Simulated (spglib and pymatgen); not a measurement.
Nd(NiSn)₂ in I4/mmm

Space group I4/mmm (No. 139); a = 4.390 Å, b = 4.390 Å, c = 10.321 Å, α = 90.00°, β = 90.00°, γ = 90.00°

```
atom  site  symmetry       x       y       z
----  ----  --------  ------  ------  ------
Nd      2a     4/mmm  0.0000  0.0000  0.0000
Ni      4d      -4m2  0.0000  0.5000  0.2500
Sn      4e       4mm  0.0000  0.0000  0.3622
```

The cell is strained by +2 % along [010]; perpendicular directions and fractional coordinates are kept.

Question: Which space group has the crystal after this change?

Answer: Orthorhombic, point group mmm (order 8, from 16), Pearson symbol oI10. Geometry alone; nothing is said of energy. Sites in one of the equivalent settings:

Space group Immm (No. 71); a = 4.3903 Å, b = 4.4781 Å, c = 10.3215 Å, α = β = γ = 90.00°

```json
[
 {"atom": "Nd", "site": "2a", "symmetry": "mmm", "x": "0.0000", "y": "0.0000", "z": "0.0000"},
 {"atom": "Ni", "site": "4j", "symmetry": "mm2", "x": "0.0000", "y": "0.5000", "z": "0.2500"},
 {"atom": "Sn", "site": "4i", "symmetry": "mm2", "x": "0.0000", "y": "0.0000", "z": "0.3622"}
]
```

Structure: Materials Project mp-569860, relaxed with DFT. By spglib and pymatgen, symprec 0.01 Å.
